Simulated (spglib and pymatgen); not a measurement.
Dy$_{2}$InNi$_{2}$: tetragonal, a = 7.3335 Å, b = 7.3335 Å, c = 3.5711 Å, α = 90.00°, β = 90.00°, γ = 90.00°.

Q: Give the spacings of the planes (103) and (323) and the angle between them.

A: d(103) = 1.175 Å, d(323) = 1.027 Å, angle between normals 23.2°; both lie in the zone [-3 3 1].

Q: Give the spacings of the planes (1 3 -1) and (3 -2 -1) and the angle between them.

A: d(1 3 -1) = 1.945 Å, d(3 -2 -1) = 1.767 Å, angle between normals 85.5°; both lie in the zone [-5 -2 -11].

Q: Compute d for (-1 2 2) and (3 -1 1) and their interplanar angle.

A: d(-1 2 2) = 1.568 Å, d(3 -1 1) = 1.945 Å, angle between normals 78.8°; both lie in the zone [4 7 -5].

The structure is the DFT-relaxed one (GGA, GGA+U or r2SCAN) of Materials Project entry mp-1080118. Analysis: spglib and pymatgen, 0.01 Å.
